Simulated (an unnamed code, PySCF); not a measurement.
Molecule: C₄H₁₀N (charge 0, doublet). It need not be the lowest isomer of its formula. SMILES: CC(C)C[NH]
Structure (B3LYP-D3(BJ)/def2-TZVP (unnamed code) minimum search):
```
C
H 1 1.0953
C 1 1.5272 2 108.25
H 3 1.0901 1 110.79 2 -61.30
H 3 1.0916 4 108.40 1 -122.13
H 3 1.0944 4 108.11 5 -116.53
C 1 1.5274 2 108.63 3 121.33
H 7 1.0913 1 111.01 2 -61.77
H 7 1.0925 8 107.85 1 -122.56
H 7 1.0939 8 107.54 9 -116.00
C 1 1.5286 2 106.76 3 -119.37
H 11 1.1037 1 109.99 2 -67.16
H 11 1.1048 12 104.59 1 117.71
N 11 1.4355 12 109.34 13 118.00
H 14 1.0251 11 107.43 12 -58.70
```
Charge 0, spin multiplicity 2.


Quantity: enthalpy of formation at 298 K (from the atomisation energy, B3LYP-D3(BJ)/def2-TZVP harmonic zero-point and thermal terms from PySCF, and the atoms' enthalpies of formation in the G2/97 table; no spin-orbit terms, and no core term in the frozen-core levels), in kcal/mol. Cores are frozen in the correlated levels unless marked. Open shells are spin-unrestricted. Spin-orbit coupling is left out. No relativistic terms. The coupled-cluster limit lacks core correlation, which all-electron functionals hold. CBS marks a two-point X^-3 extrapolation of the correlation energy; Hartree-Fock from the larger set. [CCSD(T)-MP2]/basis is that difference in the basis named.

```
level                                                     program  enthalpy of formation at 298 K (kcal/mol)  minus last row
-------------------------------------------------  --------------  -----------------------------------------  --------------
PBE-D4/def2-TZVPD                                 unnamed + dftd4                                       -4.6           -31.1
BLYP-D4/def2-TZVPD                                unnamed + dftd4                                       25.3            -1.2
BLYP/def2-TZVPD                                           unnamed                                       39.3            12.8
revPBE-D4/def2-TZVPD                              unnamed + dftd4                                       24.4            -2.1
r2SCAN-D4/def2-TZVPD                              unnamed + dftd4                                       21.2            -5.3
PBE0/STO-3G                                               unnamed                                     -232.7          -259.2
PBE0-D3(BJ)/def2-TZVP                             unnamed + dftd3                                       13.7           -12.8
PBE0-D4/def2-TZVP                                 unnamed + dftd4                                       14.3           -12.2
PBE0/def2-TZVP                                            unnamed                                       19.5            -7.0
BHLYP/def2-TZVPD                                          unnamed                                       58.9            32.4
r2SCANh/def2-TZVPD                                        unnamed                                       28.4             1.9
r2SCAN0/def2-TZVPD                                        unnamed                                       36.2             9.7
CAM-B3LYP-D3(BJ)/def2-TZVPD                       unnamed + dftd3                                       14.9           -11.6
wB97X-V/def2-TZVPD                                        unnamed                                       20.8            -5.7
B2PLYP/def2-TZVPD                                         unnamed                                       40.9            14.4
RPA@PBE/cc-pVQZ                                           unnamed                                       90.0            63.5
MP2/STO-3G                                                unnamed                                       18.0            -8.5
CCSD/STO-3G                                               unnamed                                       -5.9           -32.4
CCSD(T)/cc-pVDZ                                           unnamed                                      121.4            94.9
RI-MP2/CBS(cc-pVTZ,cc-pVQZ)+[CCSD(T)-MP2]/cc-pVTZ         unnamed                                       25.0            -1.5
CCSD(T)/CBS(cc-pVTZ,cc-pVQZ)                              unnamed                                       26.5             0.0
```
